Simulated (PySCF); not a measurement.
Gas-phase reaction: 3 B + 6 NH → borazine + 3 N

Energies from PySCF, thermal terms from the rigid-rotor harmonic-oscillator model, ideal gas at 1 bar. † marks an energy on the PBE0/def2-TZVP geometry and frequencies; other levels use their own. Open shells (unrestricted): B (multiplicity 2), NH (multiplicity 3), N (multiplicity 4); the rest are closed-shell singlets. Spin-orbit splitting is ignored; it lowers the true energy and changes the entropy of B. B3LYP is the form with VWN-RPA correlation.

B3LYP/def2-TZVP† gives ΔH°(298 K) = -2861 kJ.

### Question
What do ωB97X-V/def2-TZVP†, M06-2X/def2-TZVP†, PBE0/def2-TZVP give?

### Answer
ωB97X-V/def2-TZVP†: -2948 kJ; M06-2X/def2-TZVP†: -3006 kJ; PBE0/def2-TZVP: -2945 kJ. For scale, ΔH°(298 K) is -2861 kJ at this level, -2967 kJ at ωB97M-V/def2-TZVP†, and runs from -3783 to -2435 kJ over the 18 levels computed.
